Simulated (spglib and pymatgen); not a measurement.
## Rb2CuF4 structure problem

Space group I4/mmm (No. 139); a = 4.1952 Å, b = 4.1952 Å, c = 13.2546 Å, α = 90.00°, β = 90.00°, γ = 90.00°

```
atom  site  symmetry       x       y       z
----  ----  --------  ------  ------  ------
Rb      4e       4mm  0.0000  0.0000  0.3566
Cu      2a     4/mmm  0.0000  0.0000  0.0000
F       4e       4mm  0.0000  0.0000  0.1444
F       4c      mmm.  0.0000  0.5000  0.0000
```

Task: Compute the powder pattern for Cu Kα radiation (λ = 1.54184 Å).

Result: Simulated powder pattern, Cu Kα, λ = 1.54184 Å (kinematic, ideal powder, no thermal factors, no anomalous dispersion; the 30 strongest lines at most, above 1 %, up to 2θ = 90°):

| 2θ (°) | d (Å) | I/Imax (%) | hkl |
|---|---|---|---|
| 13.36 | 6.627 | 17 | (002) |
| 26.91 | 3.314 | 5.7 | (004) |
| 29.36 | 3.042 | 100 | (103) |
| 30.13 | 2.966 | 77 | (110) |
| 40.24 | 2.241 | 11 | (105) |
| 40.83 | 2.210 | 28 | (114) |
| 40.85 | 2.209 | 17 | (006) |
| 43.13 | 2.098 | 49 | (200) |
| 45.35 | 2.000 | 2.8 | (202) |
| 51.57 | 1.772 | 3.8 | (204) |
| 51.58 | 1.772 | 16 | (116) |
| 53.03 | 1.727 | 38 | (213) |
| 55.46 | 1.657 | 5.8 | (008) |
| 60.45 | 1.531 | 6.5 | (215) |
| 60.90 | 1.521 | 18 | (206) |
| 62.63 | 1.483 | 14 | (220) |
| 64.41 | 1.446 | 7.0 | (118) |
| 67.39 | 1.390 | 2.5 | (109) |
| 70.65 | 1.333 | 8.1 | (303) |
| 70.68 | 1.333 | 2.5 | (217) |
| 71.06 | 1.327 | 12 | (310) |
| 72.73 | 1.300 | 9.4 | (208) |
| 77.50 | 1.232 | 7.1 | (314) |
| 77.52 | 1.231 | 8.4 | (226) |
| 79.14 | 1.210 | 3.6 | (1 1 10) |
| 83.44 | 1.158 | 2.7 | (219) |
| 83.47 | 1.158 | 5.2 | (1 0 11) |
| 85.35 | 1.137 | 7.3 | (316) |
| 86.50 | 1.125 | 9.9 | (323) |
| 88.47 | 1.105 | 5.5 | (228) |

The structure is the DFT-relaxed one (GGA, GGA+U or r2SCAN) of Materials Project entry mp-1025177. (spglib and pymatgen; tolerance 0.01 Å.)
